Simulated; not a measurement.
composition Si15Sb, cell Si60Sb4, brought to this temperature after a much hotter stage [in the run: it was liquid; mean temperature 2090 K (target 2090 K); density 2.66 g/cm³, volume +6 % from the start cell's; one k-point, which a denser mesh shifts by 0.0 GPa in pressure and 0.09 eV/Å in forces]. The solute's share, one atom in sixteen, is far above doping levels in devices.

Question: Sketch as numbers the mass-weighted velocity spectrum (vibrational or phonon density of states, unit area over THz) that PBE gives.

Answer: 
```
f (THz)  total     Sb     Si
-------  -----  -----  -----
0.3       0.22  0.031   0.19
1.3       0.16  0.017   0.14
2.2       0.11  0.008  0.099
3.1      0.087  0.005  0.082
4.0      0.077  0.003  0.074
5.0      0.072  0.002  0.070
5.9      0.065  0.001  0.064
6.8      0.062  0.001  0.061
7.7      0.056  0.000  0.055
8.6      0.051  0.000  0.050
9.6      0.040  0.000  0.040
10.5     0.032  0.000  0.032
11.4     0.021  0.000  0.021
12.3     0.017  0.000  0.017
13.3     0.014  0.000  0.013
14.2     0.009  0.000  0.009
15.1     0.008  0.000  0.007
16.0     0.005  0.000  0.005
16.9     0.004  0.000  0.004
17.9     0.003  0.000  0.003
18.8     0.003  0.000  0.003
19.7     0.002  0.000  0.002
20.6     0.002  0.000  0.002
21.6     0.001  0.000  0.001
22.5     0.001  0.000  0.001
```
Each row is the mean over a bin 0.9 THz wide; the run resolves 0.5 THz.
